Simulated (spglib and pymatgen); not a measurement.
```cif
data_Na20Sn12Tl4
_chemical_formula_sum 'Na20 Tl4 Sn12'
_space_group_name_H-M_alt 'P21/c'
_space_group_IT_number 14
_space_group_name_Hall '-P 2ybc'
_cell_length_a 7.25906
_cell_length_b 13.62172
_cell_length_c 11.34968
_cell_angle_alpha 90.000
_cell_angle_beta 105.068
_cell_angle_gamma 90.000
loop_
_atom_site_label
_atom_site_type_symbol
_atom_site_symmetry_multiplicity
_atom_site_Wyckoff_symbol
_atom_site_fract_x
_atom_site_fract_y
_atom_site_fract_z
_atom_site_occupancy
Na1 Na 4 e 0.37640 0.10900 0.02600 1
Na2 Na 4 e 0.44340 0.18720 0.37180 1
Na3 Na 4 e 0.34490 0.44510 0.16070 1
Na4 Na 4 e 0.06160 0.68880 0.03200 1
Na5 Na 4 e 0.04170 0.58740 0.34540 1
Tl1 Tl 4 e 0.77760 0.47750 0.11260 1
Sn1 Sn 4 e 0.66300 0.26540 0.17230 1
Sn2 Sn 4 e 0.26480 0.91010 0.13140 1
Sn3 Sn 4 e 0.05880 0.33130 0.28060 1
```

Question: List the strongest reflections for Cu Kα radiation (λ = 1.54184 Å).

Answer: Simulated powder pattern, Cu Kα, λ = 1.54184 Å (kinematic, ideal powder, no thermal factors, no anomalous dispersion; the 30 strongest lines at most, above 1 %, up to 2θ = 90°):

```
2θ (°)  d (Å)  I/Imax (%)             hkl
------  -----  ----------  --------------
10.36   8.539          26           (011)
14.21   6.233          53           (110)
14.64   6.052          59        (-1 1 1)
15.32   5.785         100           (021)
16.18   5.480          17           (002)
17.77   4.993          40        (-1 0 2)
17.92   4.949          55           (111)
20.81   4.269          18           (022)
21.18   4.195          20           (031)
25.25   3.527          22        (-1 1 3)
25.41   3.505          17           (200)
25.81   3.451          14           (131)
28.64   3.116          31           (220)
29.52   3.026          20        (-2 2 2)
31.11   2.875          41           (113)
31.44   2.846          22        (-1 3 3)
31.60   2.832          41        (-2 3 1)
31.81   2.813          16        (-1 4 2)
32.68   2.740          15           (004)
33.20   2.699          23        (-2 2 3)
33.91   2.644          26           (051)
34.51   2.599          30        (-1 2 4)
35.15   2.553          51           (142)
35.31   2.542          18           (024)
35.35   2.539          23           (150)
35.98   2.496          15        (-2 0 4)
36.06   2.491          28  (043)+(-1 4 3)
36.84   2.439          17           (052)
42.11   2.146          22           (311)
43.81   2.067          14        (-1 6 2)
```

Structure: Materials Project mp-31483, relaxed with DFT. (spglib and pymatgen; tolerance 0.01 Å.)
